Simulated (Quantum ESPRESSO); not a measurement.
Quantum ESPRESSO 7.5, DFT, PBE, plane waves, SSSP 1.1.2 efficiency PBE: fcc Al with 1 Cu on Al sites, atoms displaced (Al7Cu), unrelaxed at the host's lattice constant, 8 atoms. Basis and mesh were picked for this test and aren't claimed converged.

| Property | Value |
|---|---|
| cell | 5.73, 5.73, 5.73 Å; 60, 60, 60° |
| distance to the nearest atom | 2.54 to 2.61 Å |
| task | scf |
| k mesh | 4×4×4 |
| ecutwfc | 45 Ry |
| ecutrho | 360 Ry |
| occupations | smearing |
| smearing | mv |
| degauss | 0.02 Ry |
| conv_thr | 8e-09 Ry |
| tprnfor | true |
| tstress | false |
| k-point pools (-nk) | 8 |
| diagonalization | david (default) |
| k-points computed | 36 |
| bands | 24 |
| electrons | 40 |
| G-vectors of the density | 103619 |
| FFT grid | 72×72×72 |

Settings of this run: mixing_mode = TF, mixing_beta = 0.1, mixing_ndim = 8; 8 ranks.

```
SCF iteration  band solver's avg # of iterations (first pass)  estimated scf accuracy (Ry)
-------------  ----------------------------------------------  ---------------------------
1                                                         3.2                   0.26689135
2                                                         1.0                   0.22630754
3                                                         2.0                   0.13565046
4                                                         3.1                   0.30646677
5                                                         2.0                   0.02086047
6                                                         4.2                   0.01096418
7                                                         1.8                   0.00101271
8                                                         9.4                   0.00814061
9                                                         1.2                   0.00993559
10                                                        3.5                   0.00075244
11                                                        1.3                   0.00032185
12                                                        1.2                   0.00018284
13                                                        3.6                   0.00001849
14                                                        3.4                   0.00001068
15                                                        1.4                   0.00001599
16                                                        3.6                   0.00000284
17                                                        1.1                   0.00000169
18                                                        3.8                   0.00000141
19                                                        1.0                   0.00000108
20                                                        1.0                   0.00000173
21                                                        1.0                   0.00000172
22                                                        1.0                   0.00000256
23                                                        3.8                   0.00000030
24                                                        2.2                   0.00000010
25                                                        4.0                   0.00000077
26                                                        1.0                   0.00000061
27                                                        4.0                   0.00000006
28                                                        2.1                   0.00000017
29                                                        2.0                   0.00000028
30                                                        4.1                   0.00000001
31                                                        3.0                      5.4E-09
```

It converged after 31 SCF iterations.

Question: Which change of one setting makes this cycle converge in far fewer steps?

Answer: One answer among several that fit: mixing_beta = 0.7 (14 SCF iterations) or mixing_beta = 1 (15 SCF iterations) or mixing_beta = 0.4 (17 SCF iterations), all else kept. The other changes of this size gave: mixing_mode = plain (26); mixing_beta = 0.2 (26); mixing_mode = local-TF (30). With more settings changed, the fewest of all runs of this system: mixing_mode = plain (default), mixing_beta = 0.7 (default) (11). The first change moves the result by: energy under 0.001 meV/atom, forces (largest component) 5.5 meV/Å. Counts are of single runs.
